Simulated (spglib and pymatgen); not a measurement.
```
CELL_PARAMETERS angstrom
     -1.89189     1.89189     5.04090
      1.89189    -1.89189     5.04090
      1.89189     1.89189    -5.04090
ATOMIC_POSITIONS crystal
  Er 0.01153 0.01153 0.00000
  Si 0.37959 0.37959 0.00000
  Ni 0.75356 0.25356 0.50000
  Ni 0.25356 0.75356 0.50000
  Ni 0.60176 0.60176 0.00000
```

Q: Give the reciprocal lattice vectors (with 2π) and the volume of the Brillouin zone.

A: rows in 1/Å:
```
0.0000  1.6606  0.6232
1.6606  0.0000  0.6232
1.6606  1.6606  0.0000
```

Zone volume 3.437 Å⁻³.

Q: Reduce the Γ-centred 16×16×16 Monkhorst–Pack mesh by symmetry and time reversal: how many points are left?

A: 349 of 4096.

The structure is the DFT-relaxed one (GGA, GGA+U or r2SCAN) of Materials Project entry mp-1225459. Analysis: spglib and pymatgen, 0.01 Å.
